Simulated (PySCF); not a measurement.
BrH3O3Si. Atoms are numbered in the order given.

```xyz
8

O      0.1922    -2.0155    -0.5683
Si    -0.5260    -0.6723     0.0790
O     -0.8466    -0.9364     1.6811
O     -1.9411    -0.3651    -0.7226
Br     0.8588     1.0972    -0.1292
H      0.5158    -1.9145    -1.4805
H     -0.0640    -1.0089     2.2549
H     -2.3815     0.4689    -0.4828
```

Geometry optimised at PBE-D3(BJ)/def2-SVP. One conformer was computed; it need not be the lowest.

These are PBE/pcSseg-1 in PySCF values and carry that method's errors.

GIAO shieldings, no solvent; atoms alike by connectivity are averaged. δ = σ(ref) − σ: ¹⁷O against H2O (σ = 334.3 ppm); ²⁹Si against TMS (σ = 335.4 ppm); ¹H against TMS (σ = 31.49 ppm), references at their B3LYP-D3(BJ)/def2-TZVP geometries, non-relativistic (without spin–orbit terms, shifts of atoms bonded to Cl or Br come out too high).

Computed chemical shifts:
```json
[
 {"nucleus": "¹⁷O", "atoms": "O1, O3, O4", "count": "3", "δ (ppm)": "93.0"},
 {"nucleus": "²⁹Si", "atoms": "Si2", "count": "1", "δ (ppm)": "-38.0"},
 {"nucleus": "¹H", "atoms": "H6, H7, H8", "count": "3", "δ (ppm)": "2.74"}
]
```
